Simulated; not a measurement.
A self-consistent single point of CrO2 (Cmm2, 6 atoms in the cell) with the unnamed code.

Method: PBEsol, default PAW files made with PBE (plane waves; the unnamed code).

```
CrO2
1.0
    4.44210     0.00000     0.00000
    0.00000     4.44210     0.00000
    0.00000     0.00000     2.93460
Cr O
2 4
Direct
  0.00000   0.00000   0.01704
  0.50000   0.50000   0.50000
  0.30300   0.30300   0.00000
  0.80300   0.19700   0.50000
  0.19700   0.80300   0.50000
  0.69700   0.69700   0.00000
```
Moments meant for the start (each program seeds them in its own way; μB, in the order of the atoms Cr Cr O O O O): 2.5 2.5 0.0 0.0 0.0 0.0.

Reference input (self-consistent single point, DFT, PBEsol, plane waves, default PAW files made with PBE): basis.ecutwfc = 30.9 Ry; kpoints.mp_grid.grid = 5 5 7; hamiltonian.xc = pbesol; hamiltonian.pseudopotentials = {kind: paw} (the program's default PAW files); magnetization.spin_polarized = true; scf.occupations.method = fermi_dirac; scf.occupations.width = 0.0073 Ry. This run's input differs from it in these lines:

Input for the unnamed code:
```diff
@@ -16,3 +16,3 @@
 kpoints:
-  mp_grid: { grid: [5, 5, 7] }
+  mp_grid: { grid: [8, 8, 12] }
 hamiltonian:
@@ -23,3 +23,3 @@
 scf:
-  occupations: { method: fermi_dirac, width: 0.0073 Ry }
+  occupations: { method: cold, width: 0.0015 Ry }
 output:
```

Output, abridged:

```
SCF iter   1: F=—  HF=-8943.985271 eV  |F-HF|=—  |Δ(HF+E_count)|=         —  Δρ=4.33e-2 (↑4.33e-2 ↓3.91e-2)  dr2=2.15e0  dr2_m=2.81e-1  M=4.000 μB ∫|m|=4.364 μB  β_m=0.30  ethr=3.10e-3  ⟨swp⟩=5.4  Hψ=33972  notcnv=0
Mixer restart at iter 1: flushing history
all-band conjugate gradients solve this SCF's bands
preconditioner: auto → Kerker (q_TF=auto, 2.680 Å⁻¹)
spin=Collinear: Kerker preconditioning applied to the charge; magnetization (m = ρ↑ − ρ↓) channel mixes plain (no charge-response kernel on spin).
   [... lines left out ...]
SCF iter  20: F=—  HF=-8943.268374 eV  |F-HF|=—  |Δ(HF+E_count)|=   6.54e-8  S|Δr|=    0.00e0  Δρ=7.81e-6 (↑7.81e-6 ↓5.91e-6)  dr2=1.04e-7  dr2_m=1.82e-9  M=4.000 μB ∫|m|=4.638 μB  β_m=0.63  ethr=6.20e-10  ⟨swp⟩=2.6  Hψ=14588  notcnv=0  defer=297
SCF iter  21: F=-8943.268374 eV  HF=-8943.268374 eV  |F-HF|=7.22e-10  |Δ(HF+E_count)|=  3.98e-10  S|Δr|=    0.00e0  Δρ=2.59e-6 (↑2.59e-6 ↓1.11e-6)  dr2=4.43e-9  dr2_m=7.98e-10  M=4.000 μB ∫|m|=4.638 μB  ethr=1.92e-10  ⟨swp⟩=8.8  Hψ=30178  notcnv=0
SCF 1 converged in 21 iterations: F = -8943.268374 eV  dr2 = 4.43e-9
Stability not checked (fill_not_monotonic)
Magnetization: 4.0000 μB (28.0000 up, 24.0000 down)
Absolute magnetization: 4.6384 μB (∫|ρ↑−ρ↓|, with the PAW one-centre terms)
Spin contamination: 0.1121 ħ² per cell (⟨S²⟩ above its minimum at these occupations)
Per-site moments (μB) at R_I (Å): [(1.716139817604984, 0.7761489858466771), (1.7423791435632752, 0.785181232201373), (-0.06825735147931007, 0.7854520692516824), (-0.06692296892894208, 0.7761489858466771), (-0.06692296892894217, 0.7761489858466771), [...]
Free energy (F): -8943.268374 eV
Internal energy: -8943.268469 eV  (E = F + TS)
   [... lines left out ...]
Fermi energy:    10.396659 eV
   [... lines left out ...]
  atom   6  O     -0.10685832    -0.10685832     0.07629228
--- Stress (GPa, compression-positive) ---
       -8.494798      -0.233944      -0.000000
       -0.233944      -8.494798       0.000000
       -0.000000      -0.000000     -11.295762
  P = ⅓ Tr σ = -9.4285 GPa (-94.285 kbar)
  The stress holds the Pulay correction. Without it, at fixed plane waves, as pw.x and ABINIT print it: P = -10.3814 GPa
```

The run converged in 21 iterations. Against the reference run the free energy rises by 4.3 meV/atom, the pressure moves little (-9.45 to -9.43 GPa), the largest force goes from 0.485 to 0.524 eV/Å and the size of the net moment stays at 0.67 μB/atom.

The starting cell has typed, rounded lattice constants, without a prior relaxation at this level. Its lattice was rescaled by up to half a per cent. One atom was moved a little off its site on purpose. The magnetic order is the one reached from the typed start; others were not searched systematically. With a pressure of about -9 GPa the cell is away from its equilibrium volume at this level. The unnamed code's pressure includes its estimate of the finite-basis (Pulay) stress. Without the estimate this run gives -10.38 GPa.

Cost on one core of a shared machine: roughly 70 s.
